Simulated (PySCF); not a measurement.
Gas-phase reaction: 2 CH₃OH ⇌ 2 CH₄ + O₂

Computed with PySCF and rigid-rotor harmonic-oscillator thermochemistry at 1 bar. 'Table' is the NASA 1993 thermochemical table (part measured, part estimated). † marks an energy on the PBE0/def2-TZVP geometry and frequencies; other levels use their own. Open shells (unrestricted): O₂ (multiplicity 3); the rest are closed-shell singlets. B3LYP is the form with VWN-RPA correlation. The harmonic model lacks anharmonicity and excited electronic states, which grow with temperature; levels with a mode under 35 cm⁻¹ are left out. Internal rotation in CH₃OH is treated as a harmonic vibration of one conformer, which makes the entropy rough.

```
level              ΔH°(298 K), kJ  minus table  ΔG°(2000 K), kJ
-----------------  --------------  -----------  ---------------
table                       252.7            -             44.2
B3LYP/def2-TZVP†            208.6        -44.1             11.6
BLYP/def2-TZVP†             186.7        -66.0            -10.3
M06-2X/def2-TZVP†           250.8         -1.9             53.8
PBE/def2-SVP                193.4        -59.3             -7.3
PBE0/def2-SVP†              211.6        -41.1             14.6
PBE0/def2-TZVP              219.5        -33.2             22.5
r2SCAN/def2-TZVP†           200.2        -52.5              3.2
```
